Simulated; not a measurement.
TiAl: a form to analyse

An unreduced description of a crystal follows.

```cif
data_Al2Ti2
_chemical_formula_sum 'Al2 Ti2'
_space_group_name_H-M_alt 'P 1'
_space_group_IT_number 1
_cell_length_a 2.86443
_cell_length_b 4.62981
_cell_length_c 5.67067
_cell_angle_alpha 90.000
_cell_angle_beta 59.660
_cell_angle_gamma 90.000
loop_
_space_group_symop_operation_xyz
  'x, y, z'
loop_
_atom_site_label
_atom_site_type_symbol
_atom_site_fract_x
_atom_site_fract_y
_atom_site_fract_z
_atom_site_occupancy
Al1 Al 0.98086 0.08362 0.77248 1
Al2 Al 0.30316 0.58362 0.45018 1
Ti1 Ti 0.30274 0.58362 0.95060 1
Ti2 Ti 0.98128 0.08362 0.27205 1
```

Determine the space group and list the independent atoms.

Orthorhombic, point group mmm, Pearson symbol oP4; the primitive cell holds 4 atoms. Sites, in one of the equivalent choices of origin:

Space group Pmma (No. 51); a = 4.630 Å, b = 2.864 Å, c = 4.894 Å, α = β = γ = 90.00°

```tsv
atom	site	symmetry	x	y	z
Al	2f	mm2	0.2500	0.5000	0.6612
Ti	2e	mm2	0.2500	0.0000	0.1607
```

Relaxed structure: PBE, not spin-polarised, no dispersion term. The cell is a decorated prototype, which may or may not be a known phase. Analysis: spglib and pymatgen, 0.01 Å.
